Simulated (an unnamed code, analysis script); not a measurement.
# CrBr2: spin spirals and exchange, part 2 of 2

Aim: the energy of CrBr2 as its moments wind into spirals of wavevector q.

unnamed code; PBE with U = 3.5 eV on Cr d, PAW set soft_2.

So far. Step 3 (q = (0, 0, 0)): The largest moment is 3.59 μB, against 3.59 μB in the collinear run. Step 4 (q = (-0.75, -0.25, 0)): The energy of the cell lies 1.63 meV below that at q = 0, and the largest moment is 3.58 μB against 3.59 μB.

### 5. q = (-0.5, -0.5, 0)

Level of this step: unnamed-code DFT, spin spiral by the generalised Bloch theorem, no spin-orbit coupling; PBE+U, PAW default (unnamed code).

input.yaml

```yaml
crystal:
  lattice:
    - [3.744669, -1.831055, 0.0]
    - [3.744669, 1.831055, 0.0]
    - [-0.726847, 0.0, 6.465946]
  atoms:
    - { symbol: Cr, position: [0.0, 0.0, 0.0], spin: 3.59, spin_axis: [1.0, 0.0, 0.0] }
    - { symbol: Br, position: [0.645774, 0.645774, 0.233228] }
    - { symbol: Br, position: [0.354226, 0.354226, 0.766772] }
kpoints:
  mp_grid: { grid: [8, 8, 4] }
hamiltonian:
  xc: pbe
  hubbard: { sites: [{ species: Cr, l: d, u_eff: 3.5 }] }
scf:
  occupations: { method: fermi_dirac, width: 0.05 }
  max_iter: 120
  convergence: { dr2_threshold: 1.0e-08 }
basis:
  ecutwfc: 420.0
magnetization:
  noncollinear: true
  spin_spiral: { q: [-0.5, -0.5, 0.0] }
checkpoint:
  read: start
```

Command:

```bash
dft run input.yaml --threads 1 --pin off --max-ram 2048MiB --backend cpu --events-out ev --progress --plain --runs-dir out
```

Numbers of over 12 decimals in the logs are rounded to 6 here.

The program printed:

```text
[...]
Crystal: 3 atoms, lattice volume = 88.670 Å³
Basis set: ecut = 420 eV, 1723 PW (Γ)
Bands: 36, of which v1, the nominal top of the filled ones, is band 28 counted from 1 (27 counted from 0)
Symmetry: 1 space group operations
k-points: 256
[...]
SCF iter   7: F=-8944.981071 eV  HF=-8944.981071 eV  |F-HF|=2.75e-9  |Δ(HF+E_count)|=   9.52e-8  Δρ=2.83e-6  dr2=3.98e-9  dr2_m=1.73e-9  ethr=3.57e-11  |M|=3.69e0 ∫|m|=4.30e0 μB  |m|>n=0.0e0 m-floor=0.0e0 τ_xc=3.6e-2 mc-row=0.0e0  ⟨swp⟩=2.0  Hψ=32146  notcnv=0
SCF 1 converged in 7 iterations: F = -8944.981071 eV  dr2 = 3.98e-9
[...]
SCF converged after 7 iterations
Magnetization: |M| = 3.6869 μB,  M = (+3.6869, -0.0000, -0.0000) μB
Absolute magnetization: 4.2982 μB (∫|m|, with the PAW one-centre terms)
  site 0: m = (+3.5852, -0.0000, -0.0000) μB, |m| = 3.5852 μB  (R = 1.05 Å)
  site 1: m = (-0.0418, -0.0544, -0.0000) μB, |m| = 0.0686 μB  (R = 1.05 Å)
  site 2: m = (-0.0418, +0.0544, +0.0000) μB, |m| = 0.0686 μB  (R = 1.05 Å)
Free energy (F): -8944.981071 eV
[...]
Internal energy: -8944.981071 eV  (E = F + TS)
E sigma→0 (E₀):  -8944.981071 eV
Fermi energy:    4.312751 eV
[...]
```

The job ended after 3.6 min (1 thread of Arm Neoverse V2, shared host; peak memory 1.8 GiB).

The energy of the cell lies 5.56 meV below that at q = 0, and the largest moment is 3.59 μB against 3.59 μB.

### 6. q = (-0.25, -0.25, 0)

input.yaml, as its differences from that of step 5:

```diff
@@ -22,3 +22,3 @@
   noncollinear: true
-  spin_spiral: { q: [-0.5, -0.5, 0.0] }
+  spin_spiral: { q: [-0.25, -0.25, 0.0] }
 checkpoint:
```

The program printed:

```text
[...]
Crystal: 3 atoms, lattice volume = 88.670 Å³
Basis set: ecut = 420 eV, 1723 PW (Γ)
Bands: 36, of which v1, the nominal top of the filled ones, is band 28 counted from 1 (27 counted from 0)
Symmetry: 1 space group operations
k-points: 256
[...]
SCF iter   6: F=-8944.978126 eV  HF=-8944.978126 eV  |F-HF|=6.78e-9  |Δ(HF+E_count)|=   4.78e-7  Δρ=3.71e-6  dr2=5.93e-9  dr2_m=3.84e-9  ethr=3.57e-11  |M|=3.91e0 ∫|m|=4.31e0 μB  |m|>n=0.0e0 m-floor=0.0e0 τ_xc=3.0e-2 mc-row=0.0e0  ⟨swp⟩=1.8  Hψ=31751  notcnv=0
SCF 1 converged in 6 iterations: F = -8944.978126 eV  dr2 = 5.93e-9
[...]
SCF converged after 6 iterations
Magnetization: |M| = 3.9052 μB,  M = (+3.9052, +0.0000, -0.0000) μB
Absolute magnetization: 4.3096 μB (∫|m|, with the PAW one-centre terms)
  site 0: m = (+3.5875, +0.0000, -0.0000) μB, |m| = 3.5875 μB  (R = 1.05 Å)
  site 1: m = (-0.0498, -0.0342, -0.0000) μB, |m| = 0.0604 μB  (R = 1.05 Å)
  site 2: m = (-0.0498, +0.0342, -0.0000) μB, |m| = 0.0604 μB  (R = 1.05 Å)
Free energy (F): -8944.978126 eV
[...]
Internal energy: -8944.978126 eV  (E = F + TS)
E sigma→0 (E₀):  -8944.978126 eV
Fermi energy:    4.366374 eV
[...]
```

Wall time 3.3 min (1 thread); peak memory 1.7 GiB.

The energy of the cell lies 2.62 meV below that at q = 0, and the largest moment is 3.59 μB against 3.59 μB.

### 7. q = (0, 0, 0.5)

input.yaml, as its differences from that of step 6:

```diff
@@ -22,3 +22,3 @@
   noncollinear: true
-  spin_spiral: { q: [-0.25, -0.25, 0.0] }
+  spin_spiral: { q: [0.0, 0.0, 0.5] }
 checkpoint:
```

The program printed:

```text
[...]
Crystal: 3 atoms, lattice volume = 88.670 Å³
Basis set: ecut = 420 eV, 1723 PW (Γ)
Bands: 36, of which v1, the nominal top of the filled ones, is band 28 counted from 1 (27 counted from 0)
Symmetry: 1 space group operations
k-points: 256
[...]
SCF iter   7: F=-8944.975489 eV  HF=-8944.975489 eV  |F-HF|=2.98e-9  |Δ(HF+E_count)|=   2.49e-8  Δρ=2.30e-6  dr2=4.43e-9  dr2_m=1.37e-9  ethr=3.57e-11  |M|=3.93e0 ∫|m|=4.31e0 μB  |m|>n=0.0e0 m-floor=0.0e0 τ_xc=2.3e-2 mc-row=0.0e0  ⟨swp⟩=2.0  Hψ=26373  notcnv=0
SCF 1 converged in 7 iterations: F = -8944.975489 eV  dr2 = 4.43e-9
[...]
SCF converged after 7 iterations
Magnetization: |M| = 3.9320 μB,  M = (+3.9320, +0.0000, -0.0000) μB
Absolute magnetization: 4.3086 μB (∫|m|, with the PAW one-centre terms)
  site 0: m = (+3.5905, -0.0000, -0.0000) μB, |m| = 3.5905 μB  (R = 1.05 Å)
  site 1: m = (-0.0370, +0.0333, +0.0000) μB, |m| = 0.0497 μB  (R = 1.05 Å)
  site 2: m = (-0.0370, -0.0333, -0.0000) μB, |m| = 0.0497 μB  (R = 1.05 Å)
Free energy (F): -8944.975489 eV
[...]
Internal energy: -8944.975489 eV  (E = F + TS)
E sigma→0 (E₀):  -8944.975489 eV
Fermi energy:    4.459094 eV
[...]
```

Elapsed: 3.9 min, on 1 thread; peak memory 1.8 GiB.

The energy of the cell lies 0.019 meV above that at q = 0, and the largest moment is 3.59 μB against 3.59 μB.

The other 2 runs of this kind were made alike; their results stand in the table below.

### 8. E(q)

| q (reciprocal lattice) | path length (1/Å) | E(q) − E(0) (meV a magnetic atom) | \|m\| Cr no. 1 (μB) |
| --- | --- | --- | --- |
| (0, 0, 0) | 0.000 | 0.00 | 3.59 |
| (-0.25, 0.25, 0) | 0.858 | -1.63 | 3.58 |
| (-0.5, 0, 0) | 1.280 | -1.94 | 3.58 |
| (-0.75, -0.25, 0) | 1.702 | -1.63 | 3.58 |
| (-0.5, -0.5, 0) | 2.560 | -5.56 | 3.59 |
| (-0.25, -0.25, 0) | 2.982 | -2.62 | 3.59 |
| (0, 0, 0) | 3.404 | 0.00 | 3.59 |
| (0, 0, 0.5) | 3.890 | 0.02 | 3.59 |

### 9. What came out

```yaml
lowest_point_of_the_path: q = (-0.5, -0.5, 0), -5.56 meV a magnetic atom from q = 0
highest_point: 0.0190 meV a magnetic atom
```

What this shows: The state at q = (-0.5, -0.5, 0) lies 5.56 meV a magnetic atom below the ferromagnetic start, so that start is not the lowest state; a flat spiral with q made of halves, on one magnetic atom a cell, is a collinear order of a doubled cell. The moments change by at most 1 % from their size at q = 0, so they are well localised. No spin model is given, since the independent points are too few for the number of shells that the script fitted. The 7 spiral runs took 24 min of wall time, added up.

[Logs and program files are shortened in this print: banners, set-up blocks, solver, clock and traceback lines can be left out without a mark of their own.]

[Logs are printed without paths, hosts, clocks, repeated set-up lines and the standing remarks that a program may print on its own settings, such as how far it seeks lower states.]

[Hosts, paths, dates, database ids (printed as entryN), source tags and the programs' standing remarks are cut or masked in the printed files.]
